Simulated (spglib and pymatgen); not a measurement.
Space group Cmcm (No. 63); a = 5.931 Å, b = 6.951 Å, c = 7.052 Å, α = β = γ = 90.00°

```tsv
atom	site	symmetry	x	y	z
K	4a	2/m..	0.0000	0.0000	0.0000
H	4c	m2m	0.0000	0.5584	0.2500
C	4c	m2m	0.0000	0.3982	0.2500
O	8g	..m	0.1909	0.3143	0.2500
```

Describe the stacking of atomic layers parallel to (010) and the surface mesh of an ideal cut.

Surface mesh 5.931 Å × 7.052 Å, angle 90.0°, area 41.83 Å². The stacking repeats (up to a lateral shift) every 3.476 Å. Layers (atoms within 0.1 Å grouped), per mesh:

```csv
layer,height (Å),atoms,gap to next (Å)
1,0.00,O2,0.58
2,0.58,C,0.30
3,0.88,H,0.41
4,1.29,K2,0.41
5,1.70,H,0.30
6,2.00,C,0.58
7,2.58,O2,0.89
```

Coordinates from mp-643989 of the Materials Project (computed, not measured). Worked out with spglib and pymatgen to 0.01 Å.
